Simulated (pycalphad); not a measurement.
Computed with pycalphad from the COST 507 light-alloy database (1999), at 1 atm. The database dates from 1999; later assessments differ in places, in temperatures and in the compounds included. Amounts are mole fractions of atoms.

Task: Give the equilibrium state of Sn-46.1Zr (at.%) at 1000 K.

Result: 
```
T = 1000.00 K, P = 101325 Pa, N = 1 mol of atoms
G = -133454 J/mol, H = -61940 J/mol, S = 71.51 J/(mol K)  (SER reference)
chemical potentials (J/mol): Sn -101100, Zr -171281
phase             fraction      x(Sn)      x(Zr)
SN2ZR               0.5623     0.6667     0.3333
SN3ZR5              0.4377     0.3750     0.6250
```

Task: Give the equilibrium state of Sn-46.1Zr (at.%) at 1960 K.

Result: liquid, fraction 0.837, with 42.9 Zr at.%; SN3ZR5, fraction 0.163, with 62.5 Zr at.%.

Database names, with the compositions (at.%) that they take in these runs: SN3ZR5: Zr 62 Sn 38; SN2ZR: Sn 67 Zr 33.
